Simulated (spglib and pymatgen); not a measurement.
**K$_{4}$NaCl$_{5}$: a form to analyse**

A powder of K$_{4}$NaCl$_{5}$ is tetragonal.

Simulated powder pattern, Cu Kα, λ = 1.54184 Å (kinematic, ideal powder, no thermal factors, no anomalous dispersion; the 18 strongest lines at most, above 1 %, up to 2θ = 90°):

```csv
2θ (°),I/Imax (%)
22.85,2.0
28.40,100
28.68,47
32.81,1.1
36.76,2.0
40.60,34
40.80,64
50.46,32
58.76,9.9
59.38,4.1
61.17,1.3
66.53,13
66.68,12
67.11,11
74.01,18
74.42,7.9
87.87,3.1
88.40,5.2
```

What lattice and cell parameters give these lines?

Centring I, a = b = 4.4442 Å, c = 31.1285 Å, α = β = γ = 90.00°. Lines: 22.85° (008), 28.40° (110), 28.68° (0 0 10), 32.81° (109), 36.76° (118), 40.60° (200), 40.80° (1 1 10), 50.46° (2 0 10), 58.76° (220), 59.38° (0 0 20), 61.17° (1 1 18), 66.53° (310)+(307), 66.68° (2 2 10), 67.11° (1 1 20), 74.01° (3 1 10), 74.42° (2 0 20), 87.87° (400), 88.40° (2 2 20). The structure behind the pattern has space group I4/mmm (No. 139); the lines alone need not fix it.

Structure: Materials Project mp-1223813, relaxed with DFT. (spglib and pymatgen; tolerance 0.01 Å.)
